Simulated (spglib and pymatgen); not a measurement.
## Tb$_{3}$Si$_{2}$Cl$_{5}$O$_{6}$ in C2/m

```cif
data_Cl20O24Si8Tb12
_chemical_formula_sum 'Tb12 Si8 Cl20 O24'
_space_group_name_H-M_alt 'C2/m'
_space_group_IT_number 12
_space_group_name_Hall '-C 2y'
_cell_length_a 10.69114
_cell_length_b 10.47210
_cell_length_c 11.77358
_cell_angle_alpha 90.000
_cell_angle_beta 103.184
_cell_angle_gamma 90.000
loop_
_space_group_symop_operation_xyz
  'x, y, z'
  '-x, -y, -z'
  '-x, y, -z'
  'x, -y, z'
  'x+1/2, y+1/2, z'
  '-x+1/2, -y+1/2, -z'
  '-x+1/2, y+1/2, -z'
  'x+1/2, -y+1/2, z'
loop_
_atom_site_label
_atom_site_type_symbol
_atom_site_symmetry_multiplicity
_atom_site_Wyckoff_symbol
_atom_site_fract_x
_atom_site_fract_y
_atom_site_fract_z
_atom_site_occupancy
Tb1 Tb 8 j 0.33290 0.25110 0.33040 1
Tb2 Tb 4 e 0.25000 0.25000 0.00000 1
Si1 Si 8 j 0.03610 0.14590 0.14410 1
Cl1 Cl 4 i 0.21940 0.00000 0.66130 1
Cl2 Cl 4 i 0.31410 0.00000 0.00180 1
Cl3 Cl 8 j 0.10560 0.22190 0.42080 1
Cl4 Cl 4 i 0.38080 0.00000 0.35400 1
O1 O 8 j 0.41220 0.28100 0.17190 1
O2 O 4 i 0.04760 0.00000 0.19340 1
O3 O 8 j 0.17450 0.21810 0.17200 1
O4 O 4 g 0.00000 0.14390 0.00000 1
```

Problem. How many optical modes are there at Γ, of which symmetry, and which show in IR and Raman spectra?

Solution. Point group 2/m, 32 atoms in the primitive cell, 96 modes. Γ = 24Ag + 21Bg + 23Au + 28Bu. Acoustic: Au + 2Bu. IR active: 22Au + 26Bu. Raman active: 24Ag + 21Bg. Silent: none. (Labels as in phonopy's character tables, standard setting.)

Problem. Which tensor components does the point group allow?

Solution. 
```
Quantity                                                                                                    Result
------------------------  ----------------------------------------------------------------------------------------
Point group                                                                                                    2/m
Centre of inversion                                                                                            yes
Chiral (Sohncke) group                                                                                          no
Spontaneous polarisation                                                                                 forbidden
Dielectric tensor                                                       4 independent; non-zero ε11, ε22, ε33, ε13
Piezoelectric tensor                                                                                      all zero
Elastic tensor            13 independent; non-zero C11, C12, C13, C15, C22, C23, C25, C33, C35, C44, C46, C55, C66
```

(Cartesian frame: b along y, a along x; Voigt indices.)

Coordinates from mp-555097 of the Materials Project (computed, not measured). Worked out with spglib and pymatgen to 0.01 Å.
